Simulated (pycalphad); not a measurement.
CALPHAD calculation (pycalphad, COST 507 light-alloy database (1999)), 1 atm. The database dates from 1999; later assessments differ in places, in temperatures and in the compounds included. Kinetics are ignored, which matters at the lower temperatures.

Molar enthalpy of Ta-0.02647Ti (wt.%) in equilibrium (SER reference):

| T (K) | H (kJ/mol) | phases |
|---|---|---|
| 3500 | 140.09 | LIQUID |
| 3350 | 133.84 | LIQUID |
| 3300 | 131.75 | LIQUID |
| 3250 | 93.04 | BCC_A2 |
| 3200 | 90.87 | BCC_A2 |
| 3050 | 84.62 | BCC_A2 |
| 2900 | 78.72 | BCC_A2 |
| 2750 | 73.13 | BCC_A2 |
| 2600 | 67.79 | BCC_A2 |
| 2450 | 62.65 | BCC_A2 |
| 2300 | 57.68 | BCC_A2 |
| 2150 | 52.85 | BCC_A2 |
| 2000 | 48.15 | BCC_A2 |
| 1850 | 43.55 | BCC_A2 |
| 1700 | 39.03 | BCC_A2 |
| 1550 | 34.59 | BCC_A2 |
| 1400 | 30.20 | BCC_A2 |
| 1250 | 25.86 | BCC_A2 |
| 1100 | 21.58 | BCC_A2 |
| 950 | 17.37 | BCC_A2 |
| 800 | 13.23 | BCC_A2 |
| 650 | 9.18 | BCC_A2 |
| 500 | 5.21 | BCC_A2 |

Cooling from 3300 K to 3250 K, across the freezing range, releases 38.7 kJ/mol, or 214 J/g. The slope is 42 J/(mol K) in the liquid and 43 J/(mol K) just below the solidus, where it includes any heat of precipitation. Liquidus 3288 K, solidus 3286 K. Changes were sought between steps of 50 K, so a narrower field can be missed.

BCC_A2 is bcc.
